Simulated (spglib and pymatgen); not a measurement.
Space group P6₃mc (No. 186); a = b = 4.106 Å, c = 14.281 Å, α = β = 90.00°, γ = 120.00°

```csv
atom,site,symmetry,x,y,z
Dy,2b,3m.,0.3333,0.6667,0.1188
Dy,2b,3m.,0.6667,0.3333,0.3530
Ni,2a,3m.,0.0000,0.0000,0.4956
As,2b,3m.,0.3333,0.6667,0.4826
As,2a,3m.,0.0000,0.0000,0.2343
```

Task: How many optical modes are there at Γ, of which symmetry, and which show in IR and Raman spectra?

Result: Point group 6mm, 10 atoms in the primitive cell, 30 modes. Γ = 5A1 + 5B1 + 5E1 + 5E2. Acoustic: A1 + E1. IR active: 4A1 + 4E1. Raman active: 4A1 + 4E1 + 5E2. Silent: 5B1. (Labels as in phonopy's character tables, standard setting.)

Task: Which tensor components does the point group allow?

Result: 
```
Item                                                                                    Value
------------------------  -------------------------------------------------------------------
Point group                                                                               6mm
Centre of inversion                                                                        no
Chiral (Sohncke) group                                                                     no
Spontaneous polarisation                                                allowed, components z
Dielectric tensor                                       2 independent; non-zero ε11, ε22, ε33
Piezoelectric tensor                          3 independent; non-zero d15, d24, d31, d32, d33
Elastic tensor            5 independent; non-zero C11, C12, C13, C22, C23, C33, C44, C55, C66
```

(Cartesian frame: a along x, b in the xy plane; Voigt indices.)

Coordinates from mp-1206295 of the Materials Project (computed, not measured). Worked out with spglib and pymatgen to 0.01 Å.
